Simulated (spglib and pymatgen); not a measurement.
Space group R-3, hexagonal axes (No. 148); a = 9.534 Å, b = 9.534 Å, c = 11.868 Å, α = 90.00°, β = 90.00°, γ = 120.00°

| atom | site | symmetry | x | y | z |
|---|---|---|---|---|---|
| Er | 3a | -3. | 0.0000 | 0.0000 | 0.0000 |
| Mo | 18f | 1 | 0.0185 | 0.1719 | 0.4047 |
| Se | 6c | 3. | 0.0000 | 0.0000 | 0.2357 |
| Se | 18f | 1 | 0.3808 | 0.0070 | 0.2508 |

### Question
List the spots of the zero-order Laue zone for the beam along [111].

### Answer
one of each Friedel pair, out to 0.66 1/Å (kinematic intensities, thin crystal, no double diffraction; above 0.5 % of the strongest):

| hkl | g (1/Å) | d (Å) | I (%) |
|---|---|---|---|
| 0 1 -1 | 0.148 | 6.778 | 43 |
| 0 2 -2 | 0.295 | 3.389 | 12 |
| 3 -2 -1 | 0.331 | 3.018 | 30 |
| 3 -1 -2 | 0.362 | 2.762 | 14 |
| 3 -3 0 | 0.363 | 2.752 | 100 |
| 3 0 -3 | 0.443 | 2.259 | 12 |
| 0 3 -3 | 0.443 | 2.259 | 3.6 |
| 3 -4 1 | 0.445 | 2.248 | 1.3 |
| 3 -5 2 | 0.554 | 1.804 | 0.6 |
| 0 4 -4 | 0.590 | 1.694 | 13 |
| 6 -4 -2 | 0.663 | 1.509 | 2.4 |

Coordinates from mp-1104287 of the Materials Project (computed, not measured). Analysis: spglib and pymatgen, 0.01 Å.
